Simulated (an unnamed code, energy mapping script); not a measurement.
# CsEuO2: energy mapping under LDA+U (6.6 eV) (isotropic strain to volume × 0.97), part 2 of 2

Aim: the exchange couplings of CsEuO2 from the energies of a few collinear orders, and the ordering temperature that they give.

LDA with U = 6.6 eV on Eu f, ortho-atomic projectors; plane waves, U on orthogonalised atomic orbitals unless named otherwise, collinear spin, no spin–orbit coupling.

So far. Step 7 (Run 5 (parallel; cell C, 8 atoms)): The run ends ferromagnetic. For each magnetic atom its energy differs from the parallel run of the first cell by 0.06 meV, an error that one common reference would have brought in. Step 8 (Compensated +− start in cell C (8 atoms)): The run ends antiferromagnetic, 0.01 meV a magnetic atom below the parallel order of its cell.

## Step 9: Parallel start in cell D (8 atoms)

This run holds the same structure in another cell (b 3.608 → 6.249 Å, c 13.825 → 7.144 Å, α 82.5 → 107.0°, β 82.5 → 90.0°, γ 60.0 → 90.0°).

Contents of input.yaml:

```yaml
crystal:
  lattice:
    - [-1.8039136039, 3.1244700147, -6.53e-08]
    - [-5.4117408117, -3.1244700147, 6.53e-08]
    - [1.8039136039, 1.0414901475, 6.8333848321]
  atoms:
    - { symbol: Cs, position: [0.5, 0.5, 0.0] }
    - { symbol: Cs, position: [0.0, 0.0, 0.0] }
    - { symbol: Eu, position: [0.5, 0.0, 0.5], spin: 7.0 }
    - { symbol: Eu, position: [0.0, 0.5, 0.5], spin: 7.0 }
    - { symbol: O, position: [0.5, 0.722267276, 0.666801828] }
    - { symbol: O, position: [0.0, 0.222267276, 0.666801828] }
    - { symbol: O, position: [0.5, 0.277732724, 0.333198172] }
    - { symbol: O, position: [0.0, 0.777732724, 0.333198172] }
magnetization:
  spin_polarized: true
kpoints:
  mp_grid: { grid: [7, 5, 4] }
hamiltonian:
  xc: lda
  hubbard:
    sites:
      - { species: Eu, l: f, u_eff: 6.6 }
      - { site: 2, l: f, u_eff: 6.6, starting_ns: [{ spin: up, occupation_matrix: eu2_major }, { spin: down, occupation_matrix: eu2_minor }] }
      - { site: 3, l: f, u_eff: 6.6, starting_ns: [{ spin: up, occupation_matrix: eu2_major }, { spin: down, occupation_matrix: eu2_minor }] }
    projectors: ortho-atomic
    occupation_matrices:
      eu2_major:
        matrix:
          - [0.547, 0.0, 0.0, 0.0, 0.0, 0.0, -0.454]
          - [0.0, 0.999, 0.0, 0.0, 0.0, 0.0, 0.0]
          - [0.0, 0.0, 0.999, 0.0, 0.0, 0.0, 0.0]
          - [0.0, 0.0, 0.0, 0.999, 0.0, 0.0, 0.0]
          - [0.0, 0.0, 0.0, 0.0, 0.999, 0.0, 0.0]
          - [0.0, 0.0, 0.0, 0.0, 0.0, 0.999, 0.0]
          - [-0.454, 0.0, 0.0, 0.0, 0.0, 0.0, 0.543]
      eu2_minor:
        matrix:
          - [0.009, 0.0, 0.0, 0.0, 0.0, 0.0, 0.011]
          - [0.0, 0.005, 0.0, 0.0, -0.002, 0.0, 0.0]
          - [0.0, 0.0, 0.005, -0.002, 0.0, 0.0, 0.0]
          - [0.0, 0.0, -0.002, 0.012, 0.0, 0.0, 0.0]
          - [0.0, -0.002, 0.0, 0.0, 0.012, 0.0, 0.0]
          - [0.0, 0.0, 0.0, 0.0, 0.0, 0.006, 0.0]
          - [0.011, 0.0, 0.0, 0.0, 0.0, 0.0, 0.015]
scf:
  occupations: { method: fermi_dirac, width: 0.03 }
output:
  eigenvalues: true
```

Command:

```console
dft run input.yaml --threads 4 --pin off --max-ram 8192MiB --backend cpu --events-out ev --progress --plain --runs-dir out
```

Wall time 36 s (4 threads of Arm Neoverse V2, shared host); peak memory 0.98 GiB.

The run ends ferromagnetic. For each magnetic atom its energy differs from the parallel run of the first cell by 0.01 meV, an error that one common reference would have brought in.

## Step 10: Compensated +− start in cell D (8 atoms)

This order reverses 4 of the 6 neighbours at 3.61 Å, 4 of the 6 neighbours at 6.25 Å and 4 of the 6 neighbours at 7.14 Å, counted for an average magnetic atom.

Edit input.yaml of step 9 so:

```diff
@@ -9,3 +9,3 @@
     - { symbol: Eu, position: [0.5, 0.0, 0.5], spin: 7.0 }
-    - { symbol: Eu, position: [0.0, 0.5, 0.5], spin: 7.0 }
+    - { symbol: Eu, position: [0.0, 0.5, 0.5], spin: -7.0 }
     - { symbol: O, position: [0.5, 0.722267276, 0.666801828] }
@@ -24,3 +24,3 @@
       - { site: 2, l: f, u_eff: 6.6, starting_ns: [{ spin: up, occupation_matrix: eu2_major }, { spin: down, occupation_matrix: eu2_minor }] }
-      - { site: 3, l: f, u_eff: 6.6, starting_ns: [{ spin: up, occupation_matrix: eu2_major }, { spin: down, occupation_matrix: eu2_minor }] }
+      - { site: 3, l: f, u_eff: 6.6, starting_ns: [{ spin: up, occupation_matrix: eu2_minor }, { spin: down, occupation_matrix: eu2_major }] }
     projectors: ortho-atomic
```

Elapsed: 29 s, on 4 threads; peak memory 0.99 GiB.

The run ends antiferromagnetic, 1.63 meV a magnetic atom above the parallel order of its cell.

## Step 11: The fit

Each energy difference is a sum of couplings weighted by the pairs that the order reverses. A few near shells are fitted to the differences by least squares. Energies are those extrapolated to zero occupation width, not the free energies F.

The orders side by side; each is measured from the parallel order in the same cell and on the same mesh:

| order | atoms | energy (meV a magnetic atom) | moments (μB) | moments kept as typed | opposed neighbours at 3.61, 6.25, 7.14 Å |
| --- | --- | --- | --- | --- | --- |
| parallel in cell A | 8 | 0.00 | 5.92 | yes | 0, 0, 0 |
| compensated +− in cell A | 8 | 1.57 | 5.92 | yes | 4, 4, 2 |
| parallel in cell B | 12 | 0.00 | 5.92 | yes | 0, 0, 0 |
| uncompensated ++− in cell B | 12 | 1.06 | 5.92 | yes | 2.67, 4, 2.67 |
| parallel in cell C | 8 | 0.00 | 5.92 | yes | 0, 0, 0 |
| compensated +− in cell C | 8 | -0.01 | 5.92 | yes | 0, 0, 6 |
| parallel in cell D | 8 | 0.00 | 5.92 | yes | 0, 0, 0 |
| compensated +− in cell D | 8 | 1.63 | 5.92 | yes | 4, 4, 4 |

The Heisenberg fit (each pair counts twice, positive J is ferromagnetic):

| pair | distance (Å) | neighbours | J (meV) |
| --- | --- | --- | --- |
| Eu–Eu | 3.61 | 6 | 0.201 |
| Eu–Eu | 6.25 | 6 | -9.1e-4 |
| Eu–Eu | 7.14 | 6 | 3.3e-4 |

These orders cannot tell some unfitted shells from fitted ones: the value at 3.61 Å holds J(3.61) − 2 J(7.22) − 2 J(8.78), the value at 6.25 Å holds J(6.25) + 2 J(7.22) + 2 J(8.78) and the value at 7.14 Å holds J(7.14) + 2 J(8.78); other unfitted shells add to the values wholly or in part. No temperature is drawn.

Adding the shell at 8.00 Å gives 0.20, -0.0042, 0.0032 and -0.0037 meV, an exact solve that tests nothing.

Limits of this fit: it ranks the two lowest orders otherwise than their energies do.

## Step 12: Beside the first set of runs

The first set of orders, under LDA+U (6.6 eV), isotropic strain to volume × 1, took 26 min of CPU time summed over its finished orders (seed run apart), these 29 min.

| quantity | this set | first set |
| --- | --- | --- |
| J at 3.61 Å (3.65 Å in the first set), meV | 0.201 | 0.220 |
| J at 6.25 Å (6.31 Å in the first set), meV | -9.1e-4 | -6.6e-4 |
| J at 7.14 Å (7.22 Å in the first set), meV | 3.3e-4 | 1.8e-4 |

The coupling that led in the first set goes from 0.220 to 0.201 meV.

## Step 13: Outcome

| Property | Result |
| --- | --- |
| lowest order tried | compensated +− in cell C |
| largest fitted value (a combination of shells), Eu–Eu at 3.61 Å | 0.201 meV |

Of the orders tried, CsEuO2 (isotropic strain to volume × 0.97) prefers the order “compensated +− in cell C” under LDA+U (6.6 eV), with 0 of 6 neighbours at 3.61 Å, 0 of 6 neighbours at 6.25 Å and 6 of 6 neighbours at 7.14 Å opposed. The margin is only 0.01 meV a magnetic atom, within reach of the numerical errors of such runs. The largest fitted value is 0.20 meV, at 3.61 Å. It is a combination of shells that these orders cannot split, so neither its size nor its sign can be laid on that pair alone. The orders also reverse pairs at 7.22 and 8.00 Å, which are not fitted, so the fitted values hold their part too. With 4 differences for 3 couplings the fit misses by 0.028 meV at most, a small part of the spread. Moments change by under 0.1 % against the parallel run of the same cell, so their size stays put. With a near shell that the orders cannot separate, no temperature is given. A spin of about 6 μB marks Eu³⁺ (4f⁶), whose orbital moment cancels the spin once spin–orbit coupling acts (J = 0), so a spin-only order is wrong in kind for the real crystal.

[Logs and program files are shortened in this print: banners, set-up blocks, solver, clock and traceback lines can be left out without a mark of their own.]

[Logs are printed without paths, hosts, clocks, repeated set-up lines and the standing remarks that a program may print on its own settings, such as how far it seeks lower states.]

[Hosts, paths, dates, database ids (printed as entryN), source tags and the programs' standing remarks are cut or masked in the printed files.]

[Where a cell is said to come from a database of computed structures, the database is the Materials Project.]
